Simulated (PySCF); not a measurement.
H$_{2}$FSb (SMILES [F][SbH2]), singlet, at a GFN2-xTB geometry (core potentials on Sb); PySCF with HF/def2-SVP, SS(V)PE(n-hexane).

Here is a job for PySCF.
```python
from pyscf import gto, scf, solvent

mol = gto.M(
    atom='''
Sb   -0.128181   -0.178701    0.195655
H     0.436967   -1.377825   -0.858305
H    -1.464008    0.021109   -0.825993
F     0.840475    1.163384   -0.921565
''',
    basis='def2-svp',
    ecp={'Sb': 'def2-svp'},
    charge=0,
    spin=0,
    verbose=4,
)

mf = scf.RHF(mol)
mf = mf.PCM()
mf.with_solvent.method = 'SS(V)PE'
mf.with_solvent.eps = 1.8819
mf.kernel()
```

Task: Write the output that PySCF gives for this input, abridged.

Result: 
```
PySCF version 2.14.0

[INPUT] verbose = 4
[INPUT] num. atoms = 4
[INPUT] num. electrons = 34
[INPUT] charge = 0
[INPUT] spin (= nelec alpha-beta = 2S) = 0
[INPUT] symmetry False subgroup None
[INPUT] Mole.unit = angstrom
[INPUT] Symbol           X                Y                Z      unit          X                Y                Z       unit  Magmom
[INPUT]  1 Sb    -0.128181000000  -0.178701000000   0.195655000000 AA   -0.242226984373  -0.337695948186   0.369734364902 Bohr   0.0
[INPUT]  2 H      0.436967000000  -1.377825000000  -0.858305000000 AA    0.825747955473  -2.603711897579  -1.621961381345 Bohr   0.0
[INPUT]  3 H     -1.464008000000   0.021109000000  -0.825993000000 AA   -2.766574164172   0.039890228763  -1.560900550808 Bohr   0.0
[INPUT]  4 F      0.840475000000   1.163384000000  -0.921565000000 AA    1.588267564544   2.198477137701  -1.741505455985 Bohr   0.0

nuclear repulsion = 73.1528692753234
number of shells = 22
number of NR pGTOs = 99
number of NR cGTOs = 50
basis = def2-svp
ecp = {'Sb': 'def2-svp'}

******** <class 'pyscf.solvent._attach_solvent.PCMRHF'> ********
method = PCMRHF
initial guess = minao
damping factor = 0
level_shift factor = 0
DIIS = <class 'pyscf.scf.diis.CDIIS'>
diis_start_cycle = 1
diis_space = 8
diis_damp = 0
SCF conv_tol = 1e-09
SCF conv_tol_grad = None
SCF max_cycles = 50
direct_scf = True
direct_scf_tol = 1e-13
******** <class 'pyscf.solvent.pcm.PCM'> (In testing) ********

WARN: PCM is an experimental feature. It is still in testing.
Features and APIs may be changed in the future.

lebedev_order = 29 (302 grids per sphere)
eps = 1.8819
frozen = False
Set gradient conv threshold to 3.16228e-05
Initial guess from minao.
PCM E_diel = -0.114755144741417
Solvent Energy = -0.114755144741417
init E= -313.549803646185
  HOMO = -0.772692842663869  LUMO = -0.523792508120163  gap/eV = 6.77292
PCM E_diel = -0.00906728817463889
Solvent Energy = -0.00906728817463889
cycle= 1 E= -339.24988760467  delta_E= -25.7  |g|= 1.55  |ddm|= 9.13
  HOMO = -0.230275753460848  LUMO = 0.149580941313576  gap/eV = 10.33643
PCM E_diel = -0.00471132865910938
Solvent Energy = -0.00471132865910938
cycle= 2 E= -339.73227520636  delta_E= -0.482  |g|= 0.489  |ddm|= 3.27
  HOMO = -0.372567498603829  LUMO = 0.0623233067553031  gap/eV = 11.83398
PCM E_diel = -0.00447858154268426
Solvent Energy = -0.00447858154268426
cycle= 3 E= -339.763763646253  delta_E= -0.0315  |g|= 0.0332  |ddm|= 0.527
  HOMO = -0.383468788197554  LUMO = 0.0575709575576298  gap/eV = 12.00130
PCM E_diel = -0.00443659566968883
Solvent Energy = -0.00443659566968883
cycle= 4 E= -339.76443573778  delta_E= -0.000672  |g|= 0.0113  |ddm|= 0.0671
  HOMO = -0.384549363838936  LUMO = 0.0568895621737013  gap/eV = 12.01217
PCM E_diel = -0.00448441324365309
Solvent Energy = -0.00448441324365309
cycle= 5 E= -339.764520979371  delta_E= -8.52e-05  |g|= 0.00629  |ddm|= 0.025
  HOMO = -0.384974009784067  LUMO = 0.0567773167159267  gap/eV = 12.02067
PCM E_diel = -0.00447386751465967
Solvent Energy = -0.00447386751465967
cycle= 6 E= -339.764534360945  delta_E= -1.34e-05  |g|= 0.00117  |ddm|= 0.00889
  HOMO = -0.384995451934831  LUMO = 0.0568050658238342  gap/eV = 12.02200
PCM E_diel = -0.00447941338652794
Solvent Energy = -0.00447941338652794
cycle= 7 E= -339.764535960753  delta_E= -1.6e-06  |g|= 0.000321  |ddm|= 0.00387
  HOMO = -0.384991632408894  LUMO = 0.0567996188472435  gap/eV = 12.02175
PCM E_diel = -0.00447982620189929
Solvent Energy = -0.00447982620189929
cycle= 8 E= -339.764536088933  delta_E= -1.28e-07  |g|= 0.000101  |ddm|= 0.0011
  HOMO = -0.384988899411056  LUMO = 0.0567990885705072  gap/eV = 12.02166
PCM E_diel = -0.00447953239541915
Solvent Energy = -0.00447953239541915
cycle= 9 E= -339.764536102155  delta_E= -1.32e-08  |g|= 2.15e-05  |ddm|= 0.000405
  HOMO = -0.384987472005434  LUMO = 0.0568003092032647  gap/eV = 12.02166
PCM E_diel = -0.00447937666709292
Solvent Energy = -0.00447937666709292
cycle= 10 E= -339.764536102567  delta_E= -4.12e-10  |g|= 5.98e-06  |ddm|= 6.02e-05
  HOMO = -0.384987622714618  LUMO = 0.0568002608735405  gap/eV = 12.02166
PCM E_diel = -0.00447934696960982
Solvent Energy = -0.00447934696960982
Extra cycle  E= -339.764536102588  delta_E= -2.14e-11  |g|= 2.76e-06  |ddm|= 9.18e-06
converged SCF energy = -339.764536102588
```
